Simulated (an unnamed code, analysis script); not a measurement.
# Energy of a turned moment in FeBiO3, part 2 of 2

How well does a Heisenberg term describe FeBiO3? One moment is turned under a constraint.

unnamed code; LDA with U = 4.5 eV on Fe d, PAW set soft_2 (files made for PBE).

So far. Step 2 (The collinear state): The run ends antiferromagnetic, with a net moment of 0 μB a cell. Only this order was typed. Step 3 (Denser mesh): The run ends antiferromagnetic, with a net moment of 0 μB a cell, against 0 μB on the first mesh.

### Step 4. Constrained states

Level of this step: unnamed-code DFT on spinors, a batch of states with constrained moment directions; LDA+U, PAW default (unnamed code).

A canted state is in general not stationary, so a lock holds the direction of each moment by a field that the run finds for itself, with a floor under its size so that it cannot collapse. One batch solves all states on one mesh, so that their energies can be subtracted.

The input counts atoms from 0. Atom 1 (Fe) is the turned one, and with it all its lattice images.

The runs on spinors take the mesh 7×7×4.

input.yaml

```yaml
crystal:
  lattice:
    - [2.7847143978, 1.6077556072, 2.2975621059]
    - [-2.7847143978, 1.6077556072, 2.2975621059]
    - [0.0, -6.4310224286, 4.5951242118]
  atoms:
    - { symbol: Fe, position: [0.5, 0.5, 0.25], spin: 3.85, spin_axis: [0.0, 0.0, 1.0] }
    - { symbol: Fe, position: [0.5, 0.5, 0.75], spin: 3.85, spin_axis: [0.0, 0.0, -1.0] }
    - { symbol: Bi, position: [0.0, 0.0, 0.0] }
    - { symbol: Bi, position: [0.0, 0.0, 0.5] }
    - { symbol: O, position: [0.0, 0.5, 0.25] }
    - { symbol: O, position: [0.0, 0.5, 0.75] }
    - { symbol: O, position: [0.5, 0.0, 0.25] }
    - { symbol: O, position: [0.5, 0.0, 0.75] }
    - { symbol: O, position: [0.5, 0.5, 0.0] }
    - { symbol: O, position: [0.5, 0.5, 0.5] }
kpoints:
  mp_grid: { grid: [7, 7, 4] }
hamiltonian:
  xc: lda
  hubbard: { sites: [{ species: Fe, l: d, u_eff: 4.5 }] }
scf:
  occupations: { method: fermi_dirac, width: 0.02 }
  max_iter: 120
  convergence: { dr2_threshold: 1.0e-08 }
basis:
  ecutwfc: 420.0
magnetization:
  noncollinear: true
magnetic_configurations:
  lock: { kind: ray, floor_fraction: 0.25 }
  seed: rotate
  angular_fan:
    site: 1
    rotation_axis: [0, 1, 0]
    angles_deg: [0, 15, 30, 60, 90, 120, 150, 180]
checkpoint:
  read: start
```

Command:

```bash
$ dft run input.yaml --threads 4 --pin off --max-ram 8192MiB --backend cpu --events-out ev --progress --plain --runs-dir out
```

Numbers of over 12 decimals in the logs are rounded to 6 here.

The log of the run:

```text
Warning: checkpoint.read: spin treatment differs: saved collinear, current noncollinear; the saved charge density seeds this run and the saved magnetisation is carried along the axis that this deck's starting moments share; the saved density holds an absolute magnetisation of 9.2e0 μB; saved orbitals are not carried; the saved PAW projector densities are carried along that axis; the saved DFT+U occupations are carried along that axis
[...]
davidson cushion auto → off  (block headroom 20 ≥ Hubbard manifold empty extent 8; pin scf.eigensolver.cushion to override)
Crystal: 10 atoms, lattice volume = 123.438 Å³
Basis set: ecut = 420 eV, 2435 PW (Γ)
Bands: 118, of which v1, the nominal top of the filled ones, is band 98 counted from 1 (97 counted from 0)
Symmetry: 4 space group operations
k-points: 99 of 196 (irreducible under 2 space group operations)
[...]
SCF iter   1: F=-36333.653081 eV  HF=-36333.653455 eV  |F-HF|=3.74e-4  |Δ(HF+E_count)|=         —  Δρ=6.78e-4  dr2=4.71e-4  dr2_m=1.30e-4  ethr=4.00e-6  |M|=2.68e-13 ∫|m|=9.27e0 μB  |m|>n=0.0e0 m-floor=1.3e-3 τ_xc=1.7e-25  β_m=0.30  ⟨swp⟩=10.3  Hψ=94508  notcnv=0  reapply=18
[...]
spin=Noncollinear: Kerker preconditioning applied to the charge; magnetization (m_x, m_y, m_z) channels mix plain (no charge-response kernel on spin).
SCF iter   2: F=-36333.653341 eV  HF=-36333.653411 eV  |F-HF|=7.06e-5  |Δ(HF+E_count)|=   4.40e-5  Δρ=3.90e-4  dr2=1.07e-4  dr2_m=4.31e-5  ethr=4.81e-7  |M|=3.09e-11 ∫|m|=9.27e0 μB  |m|>n=0.0e0 m-floor=2.0e-4 τ_xc=1.5e-25  β_m=0.43  ⟨swp⟩=2.2  Hψ=21558  notcnv=0
[...]
SCF iter   8: F=-36333.653403 eV  HF=-36333.653403 eV  |F-HF|=3.47e-9  |Δ(HF+E_count)|=   8.01e-9  Δρ=2.07e-6  dr2=4.26e-9  dr2_m=3.25e-10  ethr=4.39e-12  |M|=1.73e-9 ∫|m|=9.27e0 μB  |m|>n=0.0e0 m-floor=0.0e0 τ_xc=5.6e-26  ⟨swp⟩=3.0  Hψ=46578  notcnv=0
SCF 1 converged in 8 iterations: F = -36333.653403 eV  dr2 = 4.26e-9
[...]
── magnetic configuration reference member: converged ──
── magnetic configuration member 1/8: fan1.0 ──
[...]
eigensolver tolerance schedule: the retry pair's looser diagonalisation over-reported the residual by 39226.20 of it (diagonalisation noise at 54.43 of the residual, at the tolerance the schedule requests for it); recorded, not acted on — ethr = c·dr2/N_el stays at c = 1.0e-1
[...]
SCF 1 converged in 4 iterations: F = -36333.653403 eV  dr2 = 8.64e-10
── member 1 fan1.0: converged ──
── magnetic configuration member 2/8: fan1.15 ──
Symmetry: 2 space group operations
k-points: 99 of 196
[...]
SCF 1 converged in 10 iterations: F = -36333.650077 eV  dr2 = 7.65e-10
── member 2 fan1.15: converged ──
── magnetic configuration member 3/8: fan1.30 ──
[...]
SCF 1 converged in 11 iterations: F = -36333.640180 eV  dr2 = 3.81e-9
[...]
── member 3 fan1.30: converged ──
── magnetic configuration member 4/8: fan1.60 ──
[...]
Constraint outer step 1 at iter 13: max|Δm| = 1.24e-2 μB  λ_eff = 1.000 eV/μB²  [c0 t0: gradient δμ = +2.472e-2 eV/μB]
[...]
SCF 1 converged in 19 iterations: F = -36333.601227 eV  dr2 = 7.40e-9
── member 4 fan1.60: converged ──
── magnetic configuration member 5/8: fan1.90 ──
[...]
SCF 1 converged in 21 iterations: F = -36333.541668 eV  dr2 = 1.60e-10
── member 5 fan1.90: converged ──
── magnetic configuration member 6/8: fan1.120 ──
[...]
SCF 1 converged in 23 iterations: F = -36333.470674 eV  dr2 = 1.70e-9
── member 6 fan1.120: converged ──
── magnetic configuration member 7/8: fan1.150 ──
[...]
SCF 1 converged in 24 iterations: F = -36333.406000 eV  dr2 = 1.00e-9
── member 7 fan1.150: converged ──
── magnetic configuration member 8/8: fan1.180 ──
[...]
SCF 1 converged in 11 iterations: F = -36333.383988 eV  dr2 = 1.66e-9
── member 8 fan1.180: converged ──
SCF converged after 8 iterations
Stability not checked: this state was not tested for a lower state beside it, because a magnetisation constraint still acts at the end of the SCF (magnetization_constraint; see scf.lower_state_search)
Magnetization: |M| = 0.0000 μB,  M = (+0.0000, -0.0000, -0.0000) μB
Absolute magnetization: 9.2664 μB (∫|m|, with the PAW one-centre terms)
  site 0: m = (+0.0000, -0.0000, +3.8574) μB, |m| = 3.8574 μB  (R = 0.82 Å)
  site 1: m = (+0.0000, +0.0000, -3.8574) μB, |m| = 3.8574 μB  (R = 0.82 Å)
  site 2: m = (+0.0000, -0.0000, +0.0000) μB, |m| = 0.0000 μB  (R = 1.15 Å)
  site 3: m = (+0.0000, -0.0000, -0.0000) μB, |m| = 0.0000 μB  (R = 1.15 Å)
  site 4: m = (+0.0000, +0.0000, +0.1634) μB, |m| = 0.1634 μB  (R = 0.82 Å)
  site 5: m = (+0.0000, +0.0000, -0.1634) μB, |m| = 0.1634 μB  (R = 0.82 Å)
  site 6: m = (+0.0000, -0.0000, +0.1634) μB, |m| = 0.1634 μB  (R = 0.82 Å)
  site 7: m = (+0.0000, -0.0000, -0.1634) μB, |m| = 0.1634 μB  (R = 0.82 Å)
  site 8: m = (+0.0000, +0.0000, -0.0000) μB, |m| = 0.0000 μB  (R = 0.82 Å)
  site 9: m = (+0.0000, -0.0000, +0.0000) μB, |m| = 0.0000 μB  (R = 0.82 Å)
--- Magnetisation constraints (ε_frz = 1.0e-4 eV) ---
  site  kind           target                      achieved (μB)             |Δ|max (μB)  g (eV/μB)                     λ_eff  esc  ok   flags
  0     per_site_axis  ê (+0.000, +0.000, +1.000)  (+0.000, -0.000, +3.857)  2.90e-10     (+5.8e-10, -4.5e-10, +0.0e0)  1.000  0    yes
  1     per_site_axis  ê (+0.000, +0.000, -1.000)  (+0.000, +0.000, -3.857)  2.90e-10     (+5.8e-10, +4.5e-10, +0.0e0)  1.000  0    yes
Free energy (F): -36333.653403 eV
[...]
Internal energy: -36333.649746 eV  (E = F + TS)
E sigma→0 (E₀):  -36333.651574 eV
Entropy (-TS):   -0.003657 eV (-0.366 meV/atom)
Fermi energy:    12.383591 eV
[...]
--- Hubbard shell moments (per corrected site; Tr N, ν in electrons; μ in μ_B) ---
  shell 0: Tr N=5.8298  μ_S=(+0.0000, -0.0000, +4.0891)  μ_L=(+0.0000, -0.0000, -0.0000)  μ=(+0.0000, -0.0000, +4.0891)  ν=0.0000 along (+0.000, -0.000, +1.000)
  shell 1: Tr N=5.8298  μ_S=(+0.0000, +0.0000, -4.0891)  μ_L=(+0.0000, +0.0000, +0.0000)  μ=(+0.0000, +0.0000, -4.0891)  ν=0.0000 along (+0.000, +0.000, -1.000)
--- Band table (eV; the first three rows and the last of 99) ---
  k-point 0: bands = [... 94 lower, 10.0303, 10.0303, 10.0437, 10.0437, 11.7315, 11.7315, 12.7683, 12.7683, ... 16 higher]
  k-point 1: bands = [... 94 lower, 9.9955, 9.9955, 10.0876, 10.0876, 12.4602, 12.4602, 12.7693, 12.7693, ... 16 higher]
  k-point 2: bands = [... 94 lower, 9.9572, 9.9572, 10.2638, 10.2638, 12.7671, 12.7671, 13.3025, 13.3025, ... 16 higher]
  k-point 98: bands = [... 94 lower, 10.4558, 10.4558, 11.3693, 11.3693, 12.6761, 12.6761, 13.2823, 13.2823, ... 16 higher]
Occupation matrices written to <dir>
--- Magnetic configurations: 8 members + reference (common group order 2, 99 k-points under it; ray lock λ = 1 eV/μ_B², moment radius default, seed rotate, symmetry detected) ---
  F: the free energy, without the constraint's penalty, at the texture the member reached; Δ(F+E_count)@target: (F + electron-count term + first-order target correction) against the reference's — the energy at the target texture, the difference a fit consumes
  member                      status             F (eV) Δ(F+E_count)@target (meV)  max|Δm| μB  max|g| eV/μB  outer  esc   |G|
  reference                converged     -36333.6534028                    +0.000    2.90e-10      5.79e-10      0    0     4
  fan1.0                   converged     -36333.6534028                    -0.000     2.42e-9       4.84e-9      0    0     4
  fan1.15                  converged     -36333.6500771                    +3.370     3.31e-3       6.62e-3      0    0     2
  fan1.30                  converged     -36333.6401797                   +13.394     6.53e-3       1.31e-2      0    0     2
[...]
fan1.90                  converged     -36333.5416682                  +111.738     4.89e-5       3.32e-2      1    0     2
  fan1.120                 converged     -36333.4706745                  +182.727     2.97e-5       3.53e-2      1    0     2
[...]
fan1.180                 converged     -36333.3839881                  +269.415    9.94e-14      1.99e-13      0    0     4
  no lower state was looked for behind 9 of the runs: none is made under a magnetisation constraint held to the close
```

Elapsed: 23 min, on 4 threads of Arm Neoverse V2, shared host; peak memory 2.8 GiB; 1.6 h of CPU time.

The batch gives an energy and a set of moments for each member that converges.

### Step 5. Side runs that gave no result

| changed | outcome |
| --- | --- |
| scf.mixing | cut off at the time limit |

### Step 6. Reading the batch

All numbers here come from the batch. Energies are free energies plus the run's first-order correction to the targets, less the reference.

```csv
angle (°),energy (meV a cell),turned moment (μB)
0,0.00,3.857
15,3.37,3.858
30,13.39,3.859
60,52.18,3.863
90,111.74,3.872
120,182.73,3.887
150,247.39,3.908
180,269.42,3.911
```

A fit E(θ) = A (1 − cos θ) + B sin²θ to the 7 turned states whose moment kept its size within 15 % gives A = 135 meV and B = -22.7 meV, with an r.m.s. miss of 1.4 meV. A > 0 favours the reference's alignment.

### Step 7. Outcome

```json
{"energy at 180°": "269 meV a cell", "turned moment": "3.86 μB at 0°, 3.91 μB at 180°", "bilinear term A": "135 meV", "biquadratic term B": "-22.7 meV"}
```

**Reading.** Every turn costs energy, 269 meV a cell at 180°, so the antiferromagnetic reference is stable against this one rotation; no orders other than those typed and the 180° state were run. The turned moment keeps its size within 1.4 %. The biquadratic term is 17 % of the bilinear one, so a Heisenberg term alone is not enough; B < 0 softens the collinear states, though not enough for a canted minimum. With two magnetic atoms a cell and E = −Σ J e·e over ordered pairs, the couplings of one atom to all images of the other sum to -67.4 meV. Spin–orbit coupling is switched off, and couplings of the turned atom to its own lattice images don't enter, since these turn with it. The mesh is coarse for a state with partly filled levels, so small values and close rankings are not settled. The state has partly filled levels, and there a U can create or enlarge moments. Energies are free energies at a smearing of 0.02 eV, and with partly filled levels differences shift, at times strongly, as the smearing goes to zero.

[Logs and program files are shortened in this print: banners, set-up blocks, solver, clock and traceback lines can be left out without a mark of their own.]

[Logs are printed without paths, hosts, clocks, repeated set-up lines and the standing remarks that a program may print on its own settings, such as how far it seeks lower states.]

[Hosts, paths, dates, database ids (printed as entryN), source tags and the programs' standing remarks are cut or masked in the printed files.]
